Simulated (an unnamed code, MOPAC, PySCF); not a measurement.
Breaking a bond: SMILES C[SiH3]. The C1–H8 bond (C1 also carries H, H, Si; H8 carries nothing else) is varied alone, starting from the PBE0/def2-TZVP optimised geometry.

PM7, restricted, heats of formation (MOPAC); UKS-BP86/6-31G* = unrestricted BP86/6-31G*, spherical d run with PySCF; AM1, restricted, heats of formation (MOPAC); MRCISD+Q = FIC MRCISD+Q on CASSCF(2,2)/cc-pVTZ, frozen core (unnamed code).

Energies relative to the lowest point of each curve near equilibrium, in kJ/mol; the last columns give the difference from MRCISD+Q:

| R / Å | PM7 | UKS-BP86/6-31G* | AM1 | MRCISD+Q | PM7 − MRCISD+Q | UKS-BP86/6-31G* − MRCISD+Q | AM1 − MRCISD+Q |
|---|---|---|---|---|---|---|---|
| 0.83 | 109.8 | 206.9 | 197.9 | 189.9 | -80.2 | 17.0 | 7.9 |
| 0.86 | 85.5 | 152.9 | 151.3 | 138.9 | -53.4 | 14.1 | 12.4 |
| 0.92 | 46.9 | 75.9 | 80.5 | 66.6 | -19.8 | 9.3 | 13.9 |
| 0.98 | 20.5 | 30.3 | 34.9 | 24.8 | -4.2 | 5.5 | 10.1 |
| 1.03 | 7.1 | 9.7 | 12.5 | 6.8 | 0.3 | 2.9 | 5.7 |
| 1.04 | 5.3 | 7.1 | 9.5 | 4.7 | 0.6 | 2.5 | 4.8 |
| 1.09 | 0.2 | 0.3 | 0.6 | 0.0 | 0.2 | 0.3 | 0.6 |
| 1.10 | 0.0 | 0.0 | 0.0 | 0.1 | -0.1 | -0.1 | -0.1 |
| 1.17 | 4.9 | 5.8 | 4.5 | 8.5 | -3.6 | -2.7 | -4.0 |
| 1.18 | 6.4 | 7.6 | 6.2 | 10.6 | -4.2 | -3.0 | -4.4 |
| 1.26 | 25.6 | 27.8 | 27.9 | 33.3 | -7.8 | -5.5 | -5.4 |
| 1.34 | 54.7 | 55.6 | 60.2 | 63.3 | -8.6 | -7.7 | -3.1 |
| 1.47 | 116.3 | 108.7 | 126.3 | 119.1 | -2.8 | -10.4 | 7.1 |
| 1.64 | 210.2 | 181.7 | 223.5 | 193.8 | 16.4 | -12.1 | 29.7 |
| 1.83 | 316.9 | 258.6 | 330.9 | 269.3 | 47.6 | -10.7 | 61.6 |
| 1.95 | 380.8 | 302.7 | 393.0 | 310.4 | 70.4 | -7.6 | 82.7 |
| 2.18 | 490.4 | 376.4 | 496.3 | 373.3 | 117.2 | 3.2 | 123.1 |
| 2.41 | 580.4 | 427.8 | 580.0 | 416.5 | 163.9 | 11.3 | 163.5 |
| 2.65 | 653.3 | 455.8 | 648.3 | 444.6 | 208.7 | 11.2 | 203.6 |
| 2.96 | 721.2 | 473.0 | 712.0 | 463.8 | 257.4 | 9.1 | 248.1 |
| 3.29 | 770.3 | 480.8 | 757.8 | 472.8 | 297.5 | 8.0 | 285.0 |
| 3.76 | 815.2 | 485.0 | 799.4 | 477.2 | 338.0 | 7.8 | 322.2 |

PM7 is furthest from MRCISD+Q at 3.76 (338.0 kJ/mol, above); its mean absolute difference over the points is 77.4 kJ/mol.

UKS-BP86/6-31G* is furthest from MRCISD+Q at 0.83 (17.0 kJ/mol, above); its mean absolute difference over the points is 7.4 kJ/mol.

AM1 is furthest from MRCISD+Q at 3.76 (322.2 kJ/mol, above); its mean absolute difference over the points is 72.7 kJ/mol.

The restricted form behind PM7, AM1 keeps the bonding electrons paired and can't separate into open-shell fragments. The unrestricted determinant behind UKS-BP86/6-31G* is spin-contaminated at 2.41 to 3.76 Å (<S²> up to 1.0, against 0.00 for a pure singlet).
